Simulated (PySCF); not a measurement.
Gas-phase reaction: TiF4 + 2 Cl2 = TiCl4 + 4 F

Energies from PySCF, thermal terms from the rigid-rotor harmonic-oscillator model, ideal gas at 1 bar. † marks an energy on the PBE0/def2-TZVP geometry and frequencies; other levels use their own. 6-31G* has spherical d functions here. Open shells (unrestricted): F (multiplicity 2, electronic degeneracy 6); the rest are closed-shell singlets. Spin-orbit splitting is ignored; it lowers the true energy and changes the entropy of F. B3LYP is the form with VWN-RPA correlation. The harmonic model lacks anharmonicity and excited electronic states, which grow with temperature; levels with a mode under 35 cm⁻¹ are left out. Soft modes under 120 cm⁻¹ make the harmonic entropy rough for TiCl4.

ΔH° and ΔS° at 298 K: B3LYP/6-31G* 1153 kJ, 243 J/K; BLYP/def2-TZVP† 1190 kJ, 243 J/K; HF/6-31G* 634 kJ, 245 J/K; PBE0/def2-SVP† 1060 kJ, 243 J/K; LDA/def2-TZVP† 1454 kJ, 243 J/K.

With the heat capacities included, give log10 K (1 bar) at 1000, 1200, 1400, 1800, 2500 K from B3LYP/6-31G*, BLYP/def2-TZVP†, HF/6-31G*, PBE0/def2-SVP†, LDA/def2-TZVP†.


```
T (K)  B3LYP/6-31G*  BLYP/def2-TZVP†  HF/6-31G*  PBE0/def2-SVP†  LDA/def2-TZVP†
-----  ------------  ---------------  ---------  --------------  --------------
1000          -47.0            -48.9      -19.7           -42.1           -62.7
1200          -36.8            -38.4      -14.0           -32.8           -49.9
1400          -29.5            -31.0      -10.0           -26.1           -40.8
1800          -19.8            -20.9       -4.6           -17.1           -28.6
2500          -10.3            -11.1        0.8            -8.3           -16.6
```
